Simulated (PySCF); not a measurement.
Gas-phase reaction: HPO₂ ⇌ PO₂ + H

Energies from PySCF, thermal terms from the rigid-rotor harmonic-oscillator model, ideal gas at 1 bar. † marks an energy on the PBE0/def2-TZVP geometry and frequencies; other levels use their own. CCSD(T) freezes the core. 6-31G* has spherical d functions here. Open shells (unrestricted): PO₂ (multiplicity 2), H (multiplicity 2); the rest are closed-shell singlets. B3LYP is the form with VWN-RPA correlation. HPO₂: computed as isolated molecules; such fragments, hydroxides, amides, oligomers or adducts are transient or little studied in the gas. CCSD(T) isn't extrapolated to the basis-set limit; its ΔH°(298 K) is 383.5 kJ in def2-SVP and 386.4 kJ in def2-TZVPP. The harmonic model lacks anharmonicity and excited electronic states, which grow with temperature; levels with a mode under 35 cm⁻¹ are left out. Internal rotation in HPO₂ is treated as a harmonic vibration of one conformer, which makes the entropy rough.

ΔH° and ΔS° at 298 K: B3LYP/6-31G* 374 kJ, 108 J/K; B3LYP/def2-TZVP† 376 kJ, 108 J/K; CCSD(T)/def2-TZVPP† 386 kJ, 108 J/K; HF/6-31G* 334 kJ, 108 J/K.

Question: With the heat capacities included, give log10 K (1 bar) at 600, 1000, 1600, 1800, 2000 K from B3LYP/6-31G*, B3LYP/def2-TZVP†, CCSD(T)/def2-TZVPP†, HF/6-31G*.

Answer: 
```
T (K)  B3LYP/6-31G*  B3LYP/def2-TZVP†  CCSD(T)/def2-TZVPP†  HF/6-31G*
-----  ------------  ----------------  -------------------  ---------
600           -26.9             -27.0                -27.9      -23.4
1000          -13.7             -13.8                -14.3      -11.6
1600           -6.2              -6.3                 -6.6       -4.9
1800           -4.9              -4.9                 -5.2       -3.7
2000           -3.8              -3.8                 -4.1       -2.7
```
